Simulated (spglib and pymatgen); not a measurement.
```cif
data_B2GdRu3
_chemical_formula_sum 'Gd1 B2 Ru3'
_space_group_name_H-M_alt 'P6/mmm'
_space_group_IT_number 191
_space_group_name_Hall '-P 6 2'
_cell_length_a 5.49881
_cell_length_b 5.49881
_cell_length_c 3.02440
_cell_angle_alpha 90.000
_cell_angle_beta 90.000
_cell_angle_gamma 120.000
loop_
_atom_site_label
_atom_site_type_symbol
_atom_site_symmetry_multiplicity
_atom_site_Wyckoff_symbol
_atom_site_fract_x
_atom_site_fract_y
_atom_site_fract_z
_atom_site_occupancy
Gd1 Gd 1 a 0.00000 0.00000 0.00000 1
B1 B 2 c 0.33333 0.66667 0.00000 1
Ru1 Ru 3 g 0.50000 0.50000 0.50000 1
```

Question: Which lines does a powder of this crystal give with Cu Kα radiation (λ = 1.54184 Å)?

Answer: Simulated powder pattern, Cu Kα, λ = 1.54184 Å (kinematic, ideal powder, no thermal factors, no anomalous dispersion; the 30 strongest lines at most, above 1 %, up to 2θ = 90°):

```tsv
2θ (°)	d (Å)	I/Imax (%)	hkl
18.63	4.762	4.1	(1 0 -1 0)
29.54	3.024	6.1	(0001)
32.57	2.749	3.3	(1 1 -2 0)
35.15	2.553	73	(1 0 -1 1)
37.78	2.381	100	(2 0 -2 0)
44.54	2.034	45	(1 1 -2 1)
48.67	1.871	11	(2 0 -2 1)
59.79	1.547	31	(2 1 -3 1)
61.30	1.512	8.5	(0002)
66.53	1.406	13	(3 0 -3 1)
68.22	1.375	18	(2 2 -4 0)
74.30	1.277	26	(2 0 -2 2)
76.05	1.251	2.1	(2 2 -4 1)
79.13	1.210	14	(3 1 -4 1)
80.71	1.191	11	(4 0 -4 0)
88.20	1.108	2.0	(4 0 -4 1)
```

Structure: Materials Project mp-22335, relaxed with DFT. (spglib and pymatgen; tolerance 0.01 Å.)
